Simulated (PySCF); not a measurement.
Gas-phase reaction: WOF₄ + HF + 2 F = WF₆ + HOF

Method: PySCF energies plus ideal-gas RRHO corrections (1 bar). † marks an energy on the PBE0/def2-TZVP geometry and frequencies; other levels use their own. CCSD(T) freezes the core. Open shells (unrestricted): F (multiplicity 2, electronic degeneracy 6); the rest are closed-shell singlets. Spin-orbit splitting is ignored; it lowers the true energy and changes the entropy of F. W: scalar-relativistic def2 core potential, no spin-orbit coupling. CCSD(T) isn't extrapolated to the basis-set limit. The harmonic model lacks anharmonicity and excited electronic states, which grow with temperature; levels with a mode under 35 cm⁻¹ are left out. Soft modes under 120 cm⁻¹ make the harmonic entropy rough for WOF₄. Warning, large T1 diagnostic: WF₆, WOF₄ (CCSD(T)/def2-SVP†).

```json
[
 {"level": "BLYP/def2-TZVP†", "ΔE electronic, kJ": "-376", "ΔH°(298 K), kJ": "-366", "ΔS°(298 K), J/K": "-257", "ΔG°(1600 K), kJ": "53"},
 {"level": "CCSD(T)/def2-SVP†", "ΔE electronic, kJ": "-275", "ΔH°(298 K), kJ": "-265", "ΔS°(298 K), J/K": "-257", "ΔG°(1600 K), kJ": "154"},
 {"level": "PBE/def2-SVP", "ΔE electronic, kJ": "-448", "ΔH°(298 K), kJ": "-439", "ΔS°(298 K), J/K": "-254", "ΔG°(1600 K), kJ": "-25"},
 {"level": "PBE0/def2-SVP†", "ΔE electronic, kJ": "-354", "ΔH°(298 K), kJ": "-344", "ΔS°(298 K), J/K": "-257", "ΔG°(1600 K), kJ": "75"},
 {"level": "PBE0/def2-TZVP", "ΔE electronic, kJ": "-330", "ΔH°(298 K), kJ": "-321", "ΔS°(298 K), J/K": "-257", "ΔG°(1600 K), kJ": "99"},
 {"level": "LDA/def2-TZVP†", "ΔE electronic, kJ": "-561", "ΔH°(298 K), kJ": "-551", "ΔS°(298 K), J/K": "-257", "ΔG°(1600 K), kJ": "-132"}
]
```
ΔH° is lowest at LDA/def2-TZVP† and highest at CCSD(T)/def2-SVP†. No reference value is set beside these.
